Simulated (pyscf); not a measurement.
Homolytic dissociation enthalpies at 298 K of Br–Ge, Cl–Ge, Cl–Si, Cl–Sn, F–Si, F–Sn bonds in 8 gas-phase molecules, in kcal/mol. PySCF, gas phase, ωB97X-D3(BJ)/def2-SVP geometries. MP2 and CC: frozen core, UHF for open shells. ΔMP2 is the change of the MP2 total energy from the triple- to the quadruple-zeta basis. Both columns use the same structures and thermal terms. Rows were drawn at random from the closed-shell molecules with such a bond whose radicals are computed, keep their shape and have no isomer in the data more than 5 kcal/mol lower.

```tsv
row	molecule	radicals	PBE/def2-TZVP	CCSD(T)/def2-TZVPP + ΔMP2(QZVPP)
1	Cl–Si(Cl)(Cl)–Cl	Cl• + Cl–Si•(Cl)–Cl	105.0	109.4
2	Cl–GeH(Cl)–Cl	Cl• + Cl–GeH•–Cl	91.8	95.9
3	H₃C–SnH₂–F	H₃C–SnH₂• + F•	121.4	120.7
4	H₃Ge–Br	GeH₃• + Br•	85.9	87.5
5	HO–Si(OH)(OH)–F	HO–Si•(OH)–OH + F•	159.9	?
6	Cl–SiH(Cl)–Cl	Cl• + Cl–SiH•–Cl	107.0	110.4
7	HO–Sn(F)(F)–F	HO–Sn•(F)–F + F•	106.4	111.1
8	H₃C–SnH₂–Cl	H₃C–SnH₂• + Cl•	94.2	96.0
```

Task: Fit a line that carries the PBE values to the last column and predict row 5.

Result: In the 7 complete rows the last column lies -0.7 to 4.7 kcal/mol from PBE (mean 2.8, median 3.4). Least squares gives y = 6.8 + 0.96·x with residuals of 1.7 kcal/mol (root mean square). For row 5: 6.8 + 0.96 × 159.9 = 160.3 kcal/mol, an extrapolation. The computed value is 165.0 kcal/mol, 4.7 over the line. The CCSD(T) − MP2 part came from the unnamed code, without density fitting, on the same reference. The frozen core leaves the outer d or s,p core shells of the metals and heavy elements correlated in the MP2 and CC values, and def2-TZVPP describes them poorly, which can shift differences by a few kcal/mol. Left out: the spin-orbit lowering of Br, Cl, F, which is large for Br, Se, Te and I. Elements up to Kr have no core potential and no relativistic terms here. Elements past Kr carry the def2 core potentials, without spin-orbit coupling.
